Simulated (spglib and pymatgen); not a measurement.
Input:

```cif
data_O2Ti12
_chemical_formula_sum 'Ti12 O2'
_space_group_name_H-M_alt 'P 1'
_space_group_IT_number 1
_cell_length_a 5.10530
_cell_length_b 5.10530
_cell_length_c 9.45492
_cell_angle_alpha 90.000
_cell_angle_beta 90.000
_cell_angle_gamma 120.000
loop_
_space_group_symop_operation_xyz
  'x, y, z'
loop_
_atom_site_label
_atom_site_type_symbol
_atom_site_fract_x
_atom_site_fract_y
_atom_site_fract_z
_atom_site_occupancy
Ti1 Ti 0.66820 0.66381 0.38118 1
Ti2 Ti 0.33180 0.33619 0.61882 1
Ti3 Ti 0.33619 0.00439 0.38118 1
Ti4 Ti 0.66381 0.99561 0.61882 1
Ti5 Ti 0.99561 0.33180 0.38118 1
Ti6 Ti 0.00439 0.66820 0.61882 1
Ti7 Ti 0.33619 0.33180 0.11882 1
Ti8 Ti 0.66381 0.66820 0.88118 1
Ti9 Ti 0.99561 0.66381 0.11882 1
Ti10 Ti 0.00439 0.33619 0.88118 1
Ti11 Ti 0.66820 0.00439 0.11882 1
Ti12 Ti 0.33180 0.99561 0.88118 1
O1 O 0.66667 0.33333 0.25000 1
O2 O 0.33333 0.66667 0.75000 1
```

**Question.** Reduce this cell to its standard setting and name the space group.

**Answer.** Trigonal, point group -3m, Pearson symbol hP14; the primitive cell holds 14 atoms. Sites, in one of the equivalent choices of origin:

Space group P-31c (No. 163); a = 5.105 Å, b = 5.105 Å, c = 9.455 Å, α = 90.00°, β = 90.00°, γ = 120.00°

| atom | site | symmetry | x | y | z |
|---|---|---|---|---|---|
| Ti | 12i | 1 | 0.3362 | 0.0044 | 0.3812 |
| O | 2d | 3.2 | 0.6667 | 0.3333 | 0.2500 |

The structure is the DFT-relaxed one (GGA, GGA+U or r2SCAN) of Materials Project entry mp-554098. Analysis: spglib and pymatgen, 0.01 Å.
